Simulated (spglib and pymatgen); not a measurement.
## CsHoS$_{2}$: one structure

```yaml
crystal:
  lattice:
    - [2.02814, 1.17095, 8.07392]
    - [-2.02814, 1.17095, 8.07392]
    - [0.00000, -2.34189, 8.07392]
  atoms:
    - { symbol: Cs, position: [0.00000, 0.00000, 0.00000] }
    - { symbol: Ho, position: [0.50000, 0.50000, 0.50000] }
    - { symbol: S, position: [0.22691, 0.22691, 0.22691] }
    - { symbol: S, position: [0.77309, 0.77309, 0.77309] }
```

Problem. Give the reciprocal lattice vectors (with 2π) and the volume of the Brillouin zone.

Solution. rows in 1/Å:
```
 1.5490   0.8943   0.2594
-1.5490   0.8943   0.2594
 0.0000  -1.7886   0.2594
```

Zone volume 2.156 Å⁻³.

Problem. How many irreducible k-points remain of a Γ-centred 7×7×7 mesh, with time reversal?

Solution. 44 of 343.

Structure: Materials Project mp-505158, relaxed with DFT. Worked out with spglib and pymatgen to 0.01 Å.
